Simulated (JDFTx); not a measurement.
System: YHg(100) (Pm-3m bulk; lattice of mp-2399, not re-optimised at this level), 1x1 cell of 5 atoms in 5 planes (Y outermost, slab composition Y3Hg2), area 13.74 Å² a face, 7.4 Å between the outermost planes in a cell 23.4 Å high; k mesh 6×6×1, Fermi width 0.01 Ha, no spin polarisation. Whether this polymorph is the ambient one wasn't checked.

Level of theory: PBE, GBRV ultrasoft potentials, plane waves to 20/100 Ha; code: a modified build of JDFTx. Vacuum. The outer atoms relax from bulk positions, keeping the cell's symmetry; the lattice is not PBE's own optimum in this code, and that strain can shift the moves by a few hundredths of an ångström. Input:

```
lattice \
  7.0037785521 0.0000000000 0.0000000000 \
  0.0000000000 7.0037785521 0.0000000000 \
  0.0000000000 0.0000000000 44.2195913162
coords-type Lattice
ion Hg 0.0000000000 0.0000000000 -0.0791931620 0
ion Hg 0.0000000000 0.0000000000 0.0791931620 0
ion Y 0.5000000000 0.5000000000 -0.1583863250 1
ion Y 0.5000000000 0.5000000000 0.0000000000 0
ion Y 0.5000000000 0.5000000000 0.1583863250 1
ion-species pseudo/hg_pbe_v1.upf
ion-species pseudo/y_pbe_v1.4.upf
elec-cutoff 20 100
elec-ex-corr gga-PBE
coulomb-interaction Slab 001
coulomb-truncation-embed 0 0 0
kpoint-folding 6 6 1
elec-smearing Fermi 0.01
lcao-params 10
elec-n-bands 40
electronic-scf nIterations 100 energyDiffThreshold 1e-07
ionic-minimize nIterations 10 energyDiffThreshold 1e-5 knormThreshold 4e-4
dump-name vac.$VAR
dump End State Ecomponents EigStats BandEigs Forces ElecDensity IonicPositions Fillings Kpoints Dtot
```

Task: How far do the free atoms of the upper face move along the normal, and how much energy is released?

Result: Y (atom 5) -0.09 Å (positive: outward). The free energy falls by 0.024 eV per cell, 14 mJ/m².
